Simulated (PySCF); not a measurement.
Gas-phase reaction: 2 AlH + C4H8 (cis-2-butene) = Al2H6 + 2 C2H2 (acetylene)

Method: PySCF energies plus ideal-gas RRHO corrections (1 bar). † marks an energy on the PBE0/def2-TZVP geometry and frequencies; other levels use their own. MP2 and CCSD(T) freeze the core. 6-31G* has spherical d functions here. All species are closed-shell singlets. B3LYP is the form with VWN-RPA correlation. Al2H6: computed as isolated molecules; such fragments, hydroxides, amides, oligomers or adducts are transient or little studied in the gas. MP2 isn't extrapolated to the basis-set limit. CCSD(T) isn't extrapolated to the basis-set limit.

```tsv
level	ΔH°(298 K), kJ
B3LYP/def2-TZVP†	94
BLYP/def2-TZVP†	79
CCSD(T)/def2-SVP†	[?]
HF/6-31G*	144
M06-2X/def2-TZVP†	104
MP2/def2-TZVPP†	[?]
PBE/def2-TZVP†	[?]
PBE0/def2-SVP†	154
PBE0/def2-TZVP	[?]
r2SCAN/def2-TZVP†	70
ωB97X-V/def2-TZVP†	92
```

### Question
What belongs in the gaps?

### Answer

- CCSD(T)/def2-SVP†, ΔH°(298 K), kJ: 110
- MP2/def2-TZVPP†, ΔH°(298 K), kJ: 62
- PBE/def2-TZVP†, ΔH°(298 K), kJ: 114
- PBE0/def2-TZVP, ΔH°(298 K), kJ: 127
